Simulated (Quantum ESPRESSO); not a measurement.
**S in NaNbO3: quadrupolar couplings**

Host, cell and atoms relaxed with PBE and no dispersion term (field gradients by PBE PAW (JTH datasets; density from pw.x of a modified build of Quantum ESPRESSO, gradients reconstructed from it by a script), 30 Ha, k-mesh 6×6×6 through Γ):

```tsv
site	site symmetry	Vzz (a.u.)	η_Q	∣C_Q∣ (MHz)
Na (atom 1)	m-3m	0	–	0 (²³Na)
Nb (atom 2)	m-3m	0	–	0 (⁹³Nb)
O (atoms 3, 4, 5)	4/mmm	0.065	0.00	0.39 (¹⁷O)
```

Its cell: a = b = c = 3.971 Å, α = β = γ = 90.00°.

Changed cell (atom 3 is the new one; 30 Ha, k-mesh 6×6×6 through Γ):

```yaml
crystal:
  lattice:
    - [3.93913, 0.00000, 0.00000]
    - [0.00000, 3.93913, 0.00000]
    - [0.00000, 0.00000, 5.02040]
  atoms:
    - { symbol: Na, position: [0.00000, 0.00000, 0.00000] }
    - { symbol: Nb, position: [0.50000, 0.50000, 0.50000] }
    - { symbol: S, position: [0.50000, 0.50000, 0.00000] }
    - { symbol: O, position: [0.00000, 0.50000, 0.50000] }
    - { symbol: O, position: [0.50000, 0.00000, 0.50000] }
```
The cell was made here from a computed Materials Project entry: one of 3 O replaced by S, cell and atoms relaxed (PBE without dispersion, pw.x of Quantum ESPRESSO, symmetry kept). The parent is NaNbO3 in Pm-3m; whether this form has been observed was not checked. The swapped cell is a model, not a known phase. Stability against distortions was not tested. The run has no spin polarisation.

Quadrupole moments taken as inputs (sizes, barn, from the tables of PySCF and pymatgen): ²³Na 0.104, ⁹³Nb 0.32, ¹⁷O 0.0256, ³³S 0.0678.

Principal values are ordered |Vxx| ≤ |Vyy| ≤ |Vzz|, η = (Vxx − Vyy)/Vzz, and C_Q = eQVzz/h is given by its size. Cores are frozen. Against all-electron runs on small test molecules, this scheme's |Vzz| missed by −3 % on S, −2 to +6 % on O. Na, Nb had no test against all-electron runs. Static lattice: thermal averaging is not included.

**Question.** What do the sites of the changed cell show?

**Answer.** 
| site | distance to atom 3 (Å) | Vzz (a.u.) | η_Q | ∣C_Q∣ (MHz) |
|---|---|---|---|---|
| Na (atom 1) | 2.79 | 0.145 | 0.00 | 3.54 |
| Nb (atom 2) | 2.51 | 2.442 | 0.00 | 184 |
| S (atom 3) | – | 0.615 | 0.00 | 9.80 |
| O (atoms 4, 5) | 3.19 | 0.326 | 0.81 | 1.96 |
The swap repeats in every cell, so this is an ordered compound and not a dilute impurity.
